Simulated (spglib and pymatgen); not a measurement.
```yaml
crystal:
  lattice:
    - [0.00000, 4.09161, 4.09161]
    - [4.09161, 0.00000, 4.09161]
    - [4.09161, 4.09161, 0.00000]
  atoms:
    - { symbol: Ba, position: [0.25000, 0.25000, 0.25000] }
    - { symbol: Ba, position: [0.75000, 0.75000, 0.75000] }
    - { symbol: Mg, position: [0.00000, 0.00000, 0.00000] }
    - { symbol: Re, position: [0.50000, 0.50000, 0.50000] }
    - { symbol: O, position: [0.73880, 0.26120, 0.73880] }
    - { symbol: O, position: [0.26120, 0.73880, 0.26120] }
    - { symbol: O, position: [0.73880, 0.26120, 0.26120] }
    - { symbol: O, position: [0.26120, 0.73880, 0.73880] }
    - { symbol: O, position: [0.73880, 0.73880, 0.26120] }
    - { symbol: O, position: [0.26120, 0.26120, 0.73880] }
```

Task: Give the reciprocal lattice vectors (with 2π) and the volume of the Brillouin zone.

Result: rows in 1/Å:
```
-0.7678   0.7678   0.7678
 0.7678  -0.7678   0.7678
 0.7678   0.7678  -0.7678
```

Zone volume 1.811 Å⁻³.

Task: Reduce the Γ-centred 6×6×6 Monkhorst–Pack mesh by symmetry and time reversal: how many points are left?

Result: 16 of 216.

Coordinates from mp-22441 of the Materials Project (computed, not measured). (spglib and pymatgen; tolerance 0.01 Å.)
